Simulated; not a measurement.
**Unnamed-code run on GeO2 (P4_2/mnm, 6 atoms in the cell): self-consistent single point**

Computed with HSE06, default PAW files made with PBE (plane waves; the unnamed code).

Input:

Input for the unnamed code:
```yaml
crystal:
  lattice:
    - [4.498462, 0.000000, 0.000000]
    - [0.000000, 4.498462, 0.000000]
    - [0.000000, 0.000000, 2.932602]
  atoms:
    - { symbol: Ge, position: [0.500000, 0.500000, 0.500000] }
    - { symbol: Ge, position: [0.000000, 0.000000, 0.000000] }
    - { symbol: O, position: [0.694230, 0.694230, 0.000000] }
    - { symbol: O, position: [0.305770, 0.305770, 0.000000] }
    - { symbol: O, position: [0.805770, 0.194230, 0.500000] }
    - { symbol: O, position: [0.194230, 0.805770, 0.500000] }
basis:
  ecutwfc: 30.9 Ry
kpoints:
  mp_grid: { grid: [4, 4, 6] }
hamiltonian:
  xc: hse06
  pseudopotentials: { kind: paw }
scf:
  occupations: { method: fermi_dirac, width: 0.0037 Ry }
output:
  forces: true
  eigenvalues: true
  stress: true
```

Log, with long lists cut:

```
WARN output.stress: scf.convergence.dr2_threshold = 1e-7 eV (the SCF's general default) is looser than the 6e-10 eV advised for a printed stress (1e-10 eV for …
WARN output.stress: scf.exx.energy_threshold = 1e-6 eV is looser than the 6e-8 eV advised for a stress under a hybrid functional (1e-8 eV for each atom of the …
WARN dft: RAYON_NUM_THREADS=1 ignored (pool sized by the plan → 1); use --threads N
Pseudopotentials: kind: paw
Pseudopotential: Ge, paw, valence charge 14
Pseudopotential: O, paw, valence charge 6
Crystal: 6 atoms, lattice volume = 59.345 Å³
Basis set: ecut = 420.4159175005146 eV, 1161 PW (Γ), exchange–correlation on 64×64×40 points (8 copies of the dense FFT grid, shifted against one another)
Bands: 32, of which v1, the nominal top of the filled ones, is band 26 counted from 1 (25 counted from 0)
Symmetry: 16 space group operations
Space group: P42/mnm (ITA 136), of the structure as read, at distance tolerance 3.9e-5 Å
k-points: 24 of 96
PAW frozen core: Ge, regenerated for the run's functional, and the local potential with it
PAW frozen core: O, regenerated for the run's functional, and the local potential with it
Initial density: superposition of atomic densities (neutral atoms: chi_scale 0, normalization atom), corrected by the library's trained network
Initial wavefunctions: pseudopotential atomic-orbital guess
Eigensolver: davidson
Functional: x = pbe(κ = 0.804, μ = 0.2195149727645171), c = pbe(β = 0.06672455060314922), warm-up for x = pbe(κ = 0.804, μ = 0.2195149727645171) + 0.25 (exact − pbe) at short range (hse, ω = 0.20786987370883472 Å⁻¹), c = pbe(β = [...]
   [... inner SCF lines left out ...]
SCF 1 stopped early in 2 iterations: F = -10859.329435 eV  dr2 = 7.30e-5
Functional: x = pbe(κ = 0.804, μ = 0.2195149727645171) + 0.25 (exact − pbe) at short range (hse, ω = 0.20786987370883472 Å⁻¹), c = pbe(β = 0.06672455060314922); HSE06 as pw.x's `hse` composes it (authors' and Libxc's form: `xc: wpbeh`)
Exchange kernel: α = 0.2500, screened, ω = 0.2079 Å⁻¹, Wigner–Seitz truncation, v(0) = 1042.0122 eV·Å³, q-mesh 4×4×6, nearest image of the exchange supercell L = 17.60 Å, pair-density grid 30×30×20, without the augmentation charges, whose exchange [...]
SCF 2 stopped early in 6 iterations: F = -10860.389057 eV  dr2 = 4.06e-6
hybrid outer 1: dexx = +2.732e-2 eV, tail = 1.16e-4 eV
Exchange kernel: α = 0.2500, screened, ω = 0.2079 Å⁻¹, Wigner–Seitz truncation, v(0) = 1042.0122 eV·Å³, q-mesh 4×4×6, nearest image of the exchange supercell L = 17.60 Å, pair-density grid 30×30×20, without the augmentation charges, whose exchange [...]
SCF 3 converged in 4 iterations: F = -10860.389260 eV  dr2 = 2.02e-9
hybrid outer 2: dexx = +8.868e-7 eV, tail = 5.18e-8 eV, Δε = 3.80e-3 eV (about 1.18e-4 eV left of the loop's levels), ΔF = 2.97e-3 eV/Å (tail 6.25e-4)
hybrid SCF converged: 2 outer / 10 inner (+2 warm-up), last move |dexx| = 8.87e-7 eV, tail = 5.18e-8 eV
Stability not checked (fock_operator)
Free energy (F): -10860.389260 eV
Frozen-core exchange: fock
Harris-Foulkes:  -10860.389260 eV  (|F-HF|=5.55e-9)
Internal energy: -10860.389260 eV  (E = F + TS)
E sigma→0 (E₀):  -10860.389260 eV
Fermi energy:    9.415861 eV
--- Per-component energies (eV) ---
  E_band       = -365.332393
  E_kinetic    = 927.513312
  E_local      = -5609.801972  (includes V_loc(G=0)·N_el)
  E_nonlocal   = 1040.152279
  E_hartree    = 2354.504171
  E_xc         = -355.478152
  E_vxc        = -400.503778  (∫ρ·V_xc dr)
  E_exx        = -187.962461  (= α·E_x^exact, valence–valence)
  E_paw        = -4589.502431  (= ΣΔE_a)
  E_vpaw       = -655.787180  (= ΣTr[D̂ρ^β])
  E_aug_tail   = 0.010934  (compensation charges beyond the density's cutoff)
  E_ewald      = -4438.987554
  E_core_change = -0.837387  (= ΣΔE_core)
  E_smearing   = -0.000000  (= −TS)
  E_closure    = 0.000000  (closes the sum)
  Σ components = -10860.389260   (vs F -10860.389260, Δ=1.82e-12)
--- Forces (eV/Å), atoms counted from 1 ---
  atom   1  Ge    -0.00000000    -0.00000000    -0.00000000
  atom   2  Ge     0.00000000    -0.00000000    -0.00000000
  atom   3  O     -0.29388535    -0.29388535    -0.00000000
  atom   4  O      0.29388535     0.29388535     0.00000000
  atom   5  O      0.29388535    -0.29388535     0.00000000
  atom   6  O     -0.29388535     0.29388535    -0.00000000
  max |Σ_I F_I| component: 1.67e-16 eV/Å
--- Stress (GPa, compression-positive) ---
      -14.103899       0.000000       0.000000
        0.000000     -14.103899       0.000000
        0.000000       0.000000     -19.402907
  P = ⅓ Tr σ = -15.8702 GPa (-158.702 kbar)
  The stress holds the Pulay correction. Without it, at fixed plane waves, as pw.x and ABINIT print it: P = -16.4786 GPa
--- Band table (eV; the first three rows and the last of 24) ---
  k-point 0: bands = ["-18.9273", "-18.7293", "-18.6450", "-18.6450", "-18.5829", "-18.5479", "-18.5433", "-18.5142", "-18.4982", "-18.4982", "-14.0103", "-11.1815", "-11.1815", "-10.4201", "-2.2854", "2.7728", "2.7728", "3.3936", "3.5428", [...]
  k-point 1: bands = ["-18.8808", "-18.7027", "-18.7027", "-18.6966", "-18.5625", "-18.5406", "-18.5392", "-18.5142", "-18.5095", "-18.5095", "-13.7237", "-10.9529", "-10.9529", "-10.4906", "-2.2696", "2.8868", "3.0826", "3.0826", "3.7684", [...]
  k-point 2: bands = ["-18.8136", "-18.8136", "-18.7831", "-18.6679", "-18.5309", "-18.5309", "-18.5298", "-18.5154", "-18.5134", "-18.5050", "-12.9122", "-10.8869", "-10.4684", "-10.4684", "-2.0781", "1.0160", "2.5343", "3.2719", "3.2719", [...]
  k-point 23: bands = ["-18.8697", "-18.8697", "-18.7056", "-18.7056", "-18.5421", "-18.5421", "-18.5187", "-18.5187", "-18.4795", "-18.4795", "-11.5769", "-11.5769", "-10.3471", "-10.3471", "-2.0324", "-2.0324", "1.5176", "1.5176", "4.7172", [...]
```

The run converged, with 12 iterations in all over 3 SCF loops.

The starting cell comes from a database of computed structures (which also holds hypothetical and non-ambient phases and stackings), without a prior relaxation at this level. Its lattice was rescaled by a random factor within 2.5 % of one. With a pressure of about -16 GPa the cell is away from its equilibrium volume at this level. The unnamed code's pressure includes its estimate of the finite-basis (Pulay) stress. Without the estimate this run gives -16.48 GPa.

Cost on one core of a shared machine: roughly 50 s.
